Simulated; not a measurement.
Worked example: self-consistent single point of YMnO₃ (R-3, 10 atoms in the cell) in the unnamed code

Computed with PBE (plane waves, PAW; the unnamed code).

Input as run:

Input for the unnamed code:
```yaml
crystal:
  lattice:
    - [2.65109900, 1.53061300, 4.89244200]
    - [-2.65109900, 1.53061300, 4.89244200]
    - [0.00000000, -3.06122500, 4.89244200]
  atoms:
    - { symbol: Y, position: [0.35537000, 0.35537000, 0.35537000] }
    - { symbol: Y, position: [0.64463000, 0.64463000, 0.64463000] }
    - { symbol: O, position: [0.22174000, 0.56249000, 0.95095000] }
    - { symbol: O, position: [0.95095000, 0.22174000, 0.56249000] }
    - { symbol: O, position: [0.56249000, 0.95095000, 0.22174000] }
    - { symbol: O, position: [0.77826000, 0.43751000, 0.04905000] }
    - { symbol: O, position: [0.04905000, 0.77826000, 0.43751000] }
    - { symbol: O, position: [0.43751000, 0.04905000, 0.77826000] }
    - { symbol: Mn, position: [0.14640000, 0.14640000, 0.14640000], spin: 4.0 }
    - { symbol: Mn, position: [0.85360000, 0.85360000, 0.85360000], spin: 4.0 }
kpoints:
  mp_grid: { grid: [5, 5, 5] }
hamiltonian:
  xc: pbe
  pseudopotentials: { kind: paw }
magnetization:
  spin_polarized: true
scf:
  occupations: { method: fermi_dirac, width: 0.0073 Ry }
output:
  forces: true
  eigenvalues: true
  stress: true
```

Log, with long lists cut:

```
WARN basis.ecutwfc = 420 eV, the default
WARN dft: RAYON_NUM_THREADS=1 ignored (pool sized by the plan → 1); use --threads N
Pseudopotentials: kind: paw
Pseudopotential: Y, paw, valence charge 11
Pseudopotential: O, paw, valence charge 6
Pseudopotential: Mn, paw, valence charge 15
Crystal: 10 atoms, lattice volume = 119.115 Å³
Basis set: ecut = 420 eV, 2339 PW (Γ), exchange–correlation on 80×80×80 points (8 copies of the dense FFT grid, shifted against one another)
Bands: 58, of which v1, the nominal top of the filled ones, is band 44 counted from 1 (43 counted from 0)
Symmetry: 6 space group operations
Space group: R-3 (ITA 148), of the structure as read, at distance tolerance 4.9e-5 Å
Magnetic group: BNS 148.17 (UNI 1247), of the structure as read, at distance tolerance 4.9e-5 Å
k-points: 23 of 125
Initial density: superposition of atomic densities (chi_scale 0.1, normalization cell, long waves kept (reshape's long-wave potential 0.00 eV rms))
Starting moments: Σ|m| = 8 μB on 2 of 10 sites
Initial wavefunctions: pseudopotential atomic-orbital guess
Eigensolver: davidson
Functional: x = pbe(κ = 0.804, μ = 0.2195149727645171), c = pbe(β = 0.06672455060314922)
SCF iter   1: F=—  HF=-18909.679157 eV  |F-HF|=—  |Δ(HF+E_count)|=         —  Δρ=5.91e-2 (↑5.91e-2 ↓3.09e-2)  dr2=7.01e0  dr2_m=5.10e-1  M=8.000 μB ∫|m|=8.224 μB  β_m=0.30  ethr=3.10e-3  ⟨swp⟩=5.8  Hψ=8807  notcnv=0  defer=27
Mixer restart at iter 1: flushing history
all-band conjugate gradients solve this SCF's bands
preconditioner: auto → Kerker (q_TF=auto, 2.594 Å⁻¹)
spin=Collinear: Kerker preconditioning applied to the charge; magnetization (m = ρ↑ − ρ↓) channel mixes plain (no charge-response kernel on spin).
SCF iter   2: F=—  HF=-18909.354320 eV  |F-HF|=—  |Δ(HF+E_count)|=   3.25e-1  Δρ=3.18e-2 (↑3.18e-2 ↓2.06e-2)  dr2=2.86e0  dr2_m=1.63e-1  M=8.000 μB ∫|m|=8.187 μB  β_m=0.47  ethr=3.10e-3  ⟨swp⟩=2.9  Hψ=5241  notcnv=0  defer=90
SCF iter   3: F=—  HF=-18909.058079 eV  |F-HF|=—  |Δ(HF+E_count)|=   2.96e-1  Δρ=1.15e-2 (↑1.15e-2 ↓1.09e-2)  dr2=7.77e-1  dr2_m=1.37e-2  M=8.000 μB ∫|m|=8.169 μB  β_m=0.64  ethr=3.10e-3  ⟨swp⟩=3.0  Hψ=5206  notcnv=0  defer=90
SCF iter   4: F=—  HF=-18908.953221 eV  |F-HF|=—  |Δ(HF+E_count)|=   1.05e-1  Δρ=5.30e-3 (↑5.30e-3 ↓3.27e-3)  dr2=9.87e-2  dr2_m=4.32e-3  M=8.000 μB ∫|m|=8.155 μB  β_m=0.82  ethr=8.83e-4  ⟨swp⟩=3.5  Hψ=5436  notcnv=0  defer=95
SCF iter   5: F=—  HF=-18908.962916 eV  |F-HF|=—  |Δ(HF+E_count)|=   9.69e-3  Δρ=1.66e-3 (↑1.66e-3 ↓1.38e-3)  dr2=1.31e-2  dr2_m=9.16e-5  M=8.000 μB ∫|m|=8.150 μB  β_m=0.83  ethr=1.12e-4  ⟨swp⟩=2.0  Hψ=4186  notcnv=0  defer=95
SCF iter   6: F=—  HF=-18908.965977 eV  |F-HF|=—  |Δ(HF+E_count)|=   3.06e-3  Δρ=1.02e-3 (↑1.02e-3 ↓6.01e-4)  dr2=3.01e-3  dr2_m=2.02e-4  M=8.000 μB ∫|m|=8.150 μB  β_m=0.91  ethr=1.49e-5  ⟨swp⟩=2.5  Hψ=4405  notcnv=0  defer=95
SCF iter   7: F=—  HF=-18908.967220 eV  |F-HF|=—  |Δ(HF+E_count)|=   1.24e-3  Δρ=2.12e-4 (↑1.83e-4 ↓2.12e-4)  dr2=2.60e-4  dr2_m=5.01e-6  M=8.000 μB ∫|m|=8.149 μB  β_m=0.96  ethr=3.42e-6  ⟨swp⟩=2.0  Hψ=3700  notcnv=0  defer=95
SCF iter   8: F=—  HF=-18908.967357 eV  |F-HF|=—  |Δ(HF+E_count)|=   1.37e-4  Δρ=1.12e-4 (↑1.12e-4 ↓9.17e-5)  dr2=4.87e-5  dr2_m=3.50e-7  M=8.000 μB ∫|m|=8.148 μB  β_m=0.98  ethr=2.95e-7  ⟨swp⟩=2.0  Hψ=3687  notcnv=0  defer=95
SCF iter   9: F=—  HF=-18908.967379 eV  |F-HF|=—  |Δ(HF+E_count)|=   2.25e-5  Δρ=2.54e-5 (↑2.14e-5 ↓2.54e-5)  dr2=4.16e-6  dr2_m=1.84e-8  M=8.000 μB ∫|m|=8.149 μB  β_m=0.99  ethr=5.54e-8  ⟨swp⟩=2.0  Hψ=3675  notcnv=0  defer=95
SCF iter  10: F=—  HF=-18908.967382 eV  |F-HF|=—  |Δ(HF+E_count)|=   2.24e-6  Δρ=1.04e-5 (↑1.04e-5 ↓1.03e-5)  dr2=5.93e-7  dr2_m=3.25e-9  M=8.000 μB ∫|m|=8.149 μB  β_m=0.99  ethr=4.73e-9  ⟨swp⟩=2.0  Hψ=3623  notcnv=0  defer=95
SCF iter  11: F=—  HF=-18908.967382 eV  |F-HF|=—  |Δ(HF+E_count)|=   2.55e-7  Δρ=3.35e-6 (↑3.35e-6 ↓2.94e-6)  dr2=9.71e-8  dr2_m=4.56e-10  M=8.000 μB ∫|m|=8.149 μB  β_m=1.00  ethr=6.73e-10  ⟨swp⟩=2.0  Hψ=3611  notcnv=0  defer=95
SCF iter  12: F=-18908.967382 eV  HF=-18908.967382 eV  |F-HF|=5.21e-8  |Δ(HF+E_count)|=   2.28e-8  Δρ=3.58e-6 (↑3.50e-6 ↓3.58e-6)  dr2=7.23e-8  dr2_m=2.14e-10  M=8.000 μB ∫|m|=8.149 μB  ethr=1.10e-10  ⟨swp⟩=9.4  Hψ=10061  notcnv=0
SCF 1 converged in 12 iterations: F = -18908.967382 eV  dr2 = 7.23e-8
SCF converged after 12 iterations
Magnetization: 7.9999 μB (47.9999 up, 40.0001 down)
Absolute magnetization: 8.1606 μB (∫|ρ↑−ρ↓|, with the PAW one-centre terms)
Spin contamination: 0.1145 ħ² per cell (⟨S²⟩ above its minimum at these occupations)
Per-site moments (μB) at R_I (Å): [(0.029809914980193402, 0.8931128747417657), (0.029809914980193523, 0.8931128747417659), (0.042176422473430626, 0.8056831388728409), (0.042176422473430446, 0.8056831388728409), (0.042176422473430494, [...]
Free energy (F): -18908.967382 eV
Harris-Foulkes:  -18908.967382 eV  (|F-HF|=5.21e-8)
Internal energy: -18908.824802 eV  (E = F + TS)
E sigma→0 (E₀):  -18908.896092 eV
Entropy (-TS):   -0.142579 eV (-14.258 meV/atom)
Fermi energy:    11.628446 eV
--- Per-component energies (eV) ---
  E_band       = -704.272238
  E_kinetic    = 2271.901294
  E_local      = -7599.567767  (includes V_loc(G=0)·N_el)
  E_nonlocal   = 880.374995
  E_hartree    = 2960.571290
  E_xc         = -1020.376546
  E_vxc        = -1258.827189  (∫ρ·V_xc dr)
  E_paw        = -9201.920191  (= ΣΔE_a)
  E_vpaw       = -919.323232  (= ΣTr[D̂ρ^β])
  E_aug_tail   = 0.014590  (compensation charges beyond the density's cutoff)
  E_ewald      = -7199.822468
  E_smearing   = -0.142579  (= −TS)
  E_closure    = -0.000000  (closes the sum)
  Σ components = -18908.967382   (vs F -18908.967382, Δ=0.00e0)
--- Forces (eV/Å), atoms counted from 1 ---
  atom   1  Y     -0.00000000     0.00000003     0.87230864
  atom   2  Y      0.00000000    -0.00000003    -0.87230864
  atom   3  O     -0.20398810    -0.57617244    -0.42386682
  atom   4  O      0.60097401     0.11142732    -0.42386684
  atom   5  O     -0.39698591     0.46474508    -0.42386685
  atom   6  O      0.20398810     0.57617244     0.42386682
  atom   7  O     -0.60097401    -0.11142732     0.42386684
  atom   8  O      0.39698591    -0.46474508     0.42386685
  atom   9  Mn     0.00000000     0.00000002     0.70460632
  atom  10  Mn    -0.00000000    -0.00000002    -0.70460632
  max |Σ_I F_I| component: 5.55e-17 eV/Å
--- Stress (GPa, compression-positive) ---
       12.681772       0.000001      -0.000000
       -0.000001      12.681772      -0.000000
        0.000000      -0.000000       4.260146
  P = ⅓ Tr σ = 9.8746 GPa (98.746 kbar)
  The stress holds the Pulay correction. Without it, at fixed plane waves, as pw.x and ABINIT print it: P = 9.2784 GPa
--- Band table (eV; the first three rows and the last of 46) ---
  k-point 0 ↑: bands = ["-70.3894", "-70.3857", "-39.1261", "-39.1213", "-39.1036", "-39.1036", "-39.0786", "-39.0786", "-30.0847", "-29.8873", "-11.0814", "-11.0814", "-10.8696", "-10.1994", "-10.1994", "-10.1257", "-7.6657", "-6.4047", "-6.4047", [...]
  k-point 1 ↑: bands = ["-70.3891", "-70.3860", "-39.1259", "-39.1218", "-39.1042", "-39.1016", "-39.0802", "-39.0779", "-30.0684", "-29.9040", "-11.1598", "-11.0994", "-10.7589", "-10.3955", "-10.1726", "-10.0107", "-7.4176", "-6.5511", "-6.4433", [...]
  k-point 2 ↑: bands = ["-70.3884", "-70.3867", "-39.1252", "-39.1230", "-39.1051", "-39.0974", "-39.0839", "-39.0769", "-30.0305", "-29.9426", "-11.2405", "-11.1290", "-10.6171", "-10.5625", "-10.1437", "-9.9454", "-6.9489", "-6.7377", "-6.4683", [...]
  k-point 22 ↓: bands = ["-66.2606", "-66.2569", "-35.0853", "-35.0832", "-35.0738", "-35.0690", "-35.0545", "-35.0519", "-30.0272", "-29.8669", "-11.1149", "-11.0582", "-10.7902", "-10.3146", "-10.1064", "-9.9464", "-6.8219", "-6.4720", "-6.3666", [...]
```

The run converged in 12 iterations.

The starting cell was generated: these elements placed on a structure prototype, without a prior relaxation; it need not be a known phase or ordering of this composition. The magnetic order is the one reached from the typed start; others were not searched systematically. With a pressure of about 10 GPa the cell is away from its equilibrium volume at this level. The unnamed code's pressure includes its estimate of the finite-basis (Pulay) stress. Without the estimate this run gives 9.28 GPa.

Cost on one core of a shared machine: roughly 30 s.
